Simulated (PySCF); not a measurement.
In(F)(Br)(Et), SMILES [In]([CH2]C)([Br])[F] (C2H5BrFIn) (PBE0/def2-SVP optimised geometry):

```
10

In    -1.146     0.045     0.000
F     -2.131    -1.654     0.004
Br    -2.735     1.951     0.000
C      1.011     0.045     0.000
C      1.634    -1.341    -0.029
H      1.300     0.617     0.896
H      1.301     0.656    -0.869
H      1.358    -1.903    -0.934
H      1.336    -1.951     0.836
H      2.735    -1.268    -0.014
```

Computed with PBE0/def2-TZVP, def2 effective core potentials past Kr (PySCF 2.14.0).

Question: What are the frontier orbital energies and the dipole moment?

Answer: HOMO-2 -8.53 eV, HOMO-1 -8.44 eV, HOMO -8.10 eV, LUMO -1.78 eV, LUMO+1 -1.40 eV; dipole moment 4.34 D.

On the same geometry PBE/def2-TZVP, def2 effective core potentials past Kr run with PySCF 2.14.0 gives HOMO-2 -7.27 eV, HOMO-1 -7.14 eV, HOMO -6.87 eV, LUMO -2.64 eV, LUMO+1 -2.10 eV; dipole moment 4.25 D.
